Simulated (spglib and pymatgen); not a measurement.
## C structure problem

This cell was written in a non-standard basis with a shifted origin.

```cif
data_C2
_chemical_formula_sum 'C2'
_space_group_name_H-M_alt 'P 1'
_space_group_IT_number 1
_cell_length_a 20.15001
_cell_length_b 2.46803
_cell_length_c 20.15001
_cell_angle_alpha 86.489
_cell_angle_beta 7.022
_cell_angle_gamma 82.965
loop_
_space_group_symop_operation_xyz
  'x, y, z'
loop_
_atom_site_label
_atom_site_type_symbol
_atom_site_fract_x
_atom_site_fract_y
_atom_site_fract_z
_atom_site_occupancy
C1 C 0.04470 0.64308 0.22798 1
C2 C 0.37804 0.97641 0.89465 1
```

Reduce this cell to its standard setting and name the space group.

Hexagonal, point group 6/mmm, Pearson symbol hP2; the primitive cell holds 2 atoms. Sites, in one of the equivalent choices of origin:

Space group P6/mmm (No. 191); a = 2.4680 Å, b = 2.4680 Å, c = 19.9983 Å, α = 90.00°, β = 90.00°, γ = 120.00°

```tsv
atom	site	symmetry	x	y	z
C	2c	-6m2	0.3333	0.6667	0.0000
```

Structure: Materials Project mp-1040425, relaxed with DFT. Analysis: spglib and pymatgen, 0.01 Å.
